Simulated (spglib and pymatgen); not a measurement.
LaH₄S₂NO₈: one structure

This cell was written in a non-standard basis with a shifted origin.

```yaml
crystal:
  lattice:
    - [1.39068, -5.54971, -9.25137]
    - [8.56078, 5.54971, -9.25137]
    - [7.17010, 5.54971, 0.00000]
  atoms:
    - { symbol: H, position: [0.13285, 0.34751, 0.28114] }
    - { symbol: H, position: [0.58125, 0.60611, 0.27014] }
    - { symbol: H, position: [0.93705, 0.19941, 0.88304] }
    - { symbol: H, position: [0.88045, 0.30691, 0.56934] }
    - { symbol: H, position: [0.94975, 0.68831, 0.90684] }
    - { symbol: H, position: [0.76435, 0.26531, 0.64444] }
    - { symbol: H, position: [0.83365, 0.64671, 0.98194] }
    - { symbol: H, position: [0.77705, 0.75421, 0.66824] }
    - { symbol: La, position: [0.80485, 0.25291, 0.19734] }
    - { symbol: La, position: [0.90925, 0.70071, 0.35394] }
    - { symbol: N, position: [0.79165, 0.34281, 0.59424] }
    - { symbol: N, position: [0.92245, 0.61081, 0.95704] }
    - { symbol: O, position: [0.20685, 0.49551, 0.85674] }
    - { symbol: O, position: [0.50725, 0.45811, 0.69454] }
    - { symbol: O, position: [0.51735, 0.90401, 0.03834] }
    - { symbol: O, position: [0.18455, 0.95181, 0.37814] }
    - { symbol: O, position: [0.19675, 0.04961, 0.51294] }
    - { symbol: O, position: [0.16655, 0.85101, 0.96094] }
    - { symbol: O, position: [0.60945, 0.24771, 0.28654] }
    - { symbol: O, position: [0.10465, 0.70591, 0.26474] }
    - { symbol: O, position: [0.16825, 0.68891, 0.84534] }
    - { symbol: O, position: [0.07655, 0.34481, 0.59754] }
    - { symbol: O, position: [0.54755, 0.10261, 0.59034] }
    - { symbol: O, position: [0.52955, 0.00181, 0.17314] }
    - { symbol: O, position: [0.17265, 0.22871, 0.08934] }
    - { symbol: O, position: [0.63755, 0.60881, 0.95374] }
    - { symbol: O, position: [0.54145, 0.72491, 0.46194] }
    - { symbol: O, position: [0.54585, 0.26471, 0.70594] }
    - { symbol: S, position: [0.41835, 0.98871, 0.07504] }
    - { symbol: S, position: [0.38315, 0.38481, 0.14374] }
    - { symbol: S, position: [0.33095, 0.56881, 0.40754] }
    - { symbol: S, position: [0.29575, 0.96491, 0.47624] }
```

Q: What is the symmetry of this crystal? Give space group, standard cell and sites.

A: Monoclinic, point group 2/m, Pearson symbol mP32; the primitive cell holds 32 atoms. Sites, in one of the equivalent choices of origin:

Space group P2₁/m (No. 11); a = 7.170 Å, b = 5.550 Å, c = 9.355 Å, α = γ = 90.00°, β = 98.55°

```csv
atom,site,symmetry,x,y,z
La,2e,m,0.1978,0.7500,0.2761
H,2e,m,0.8300,0.2500,0.1974
H,4f,1,0.6238,0.1004,0.1465
H,2e,m,0.6573,0.2500,0.3042
S,2e,m,0.2761,0.2500,0.5659
S,2e,m,0.1887,0.2500,0.0732
N,2e,m,0.6846,0.2500,0.1994
O,2e,m,0.0656,0.2500,0.9325
O,2e,m,0.0998,0.2500,0.6315
O,2e,m,0.4405,0.2500,0.6837
O,4f,1,0.2818,0.0294,0.4767
O,4f,1,0.3101,0.0296,0.0875
O,2e,m,0.0775,0.2500,0.1975
```

Structure: Materials Project mp-558126, relaxed with DFT. Analysis: spglib and pymatgen, 0.01 Å.
